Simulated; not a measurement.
Relaxation path of 1,3-disilacyclobutane (multiplicity 3). Calculation: PBE0/def2-TZVP, unrestricted as run.

```xyz
12

C      0.2515     0.3631     1.2473
Si     1.3594    -0.2399    -0.1931
C     -0.2539    -0.4050    -1.2196
Si    -1.3354     0.2803     0.1923
H      0.5100     1.3425     1.6334
H      0.2385    -0.2954     2.0856
H      2.3033     0.7429    -0.7263
H      2.0456    -1.5115     0.0480
H     -0.2464     0.1978    -2.1420
H     -0.5160    -1.4170    -1.5608
H     -1.9716     1.5727    -0.0612
H     -2.3850    -0.6304     0.6965
```
Charge 0, spin multiplicity 3.

Energy above the end point at the optimiser's evaluations (trial steps that it rejected included):

```
evaluation | kcal/mol
        1 | ############################## 76.74
        2 | ########################## 66.61
        3 | ######################### 63.87
        4 | ##################### 53.54
        5 | ################### 47.97
        6 | ################# 42.59
        7 | ############ 30.34
        8 | ######### 23.11
       10 | ### 6.56
       11 | # 2.65
       12 | # 1.72
       13 | ## 5.52
       14 | # 1.51
       15 | # 1.35
       16 |  1.23
       17 |  1.27
       18 |  1.01
       19 |  0.77
       20 |  0.55
       21 |  0.51
       22 |  0.27
       23 |  0.18
       25 |  0.06
       26 |  0.04
       27 |  0.03
       28 |  0.01
       29 |  0.00
       30 |  0.00
       31 |  0.00
       32 |  0.00
```

Distances along the way (Å):

| evaluation | Si2–C3 |
|---|---|
| 1 | 1.92 |
| 7 | 2.27 |
| 13 | 3.66 |
| 19 | 3.54 |
| 25 | 3.67 |
| 32 | 3.74 |

Outcome: it rearranges (lost Si2–C3), SMILES [CH2][SiH2]C[SiH2]; minimum (C1). At this level the state lies 66.6 kcal/mol above the end found at multiplicity 1. <S²> = 2.01.
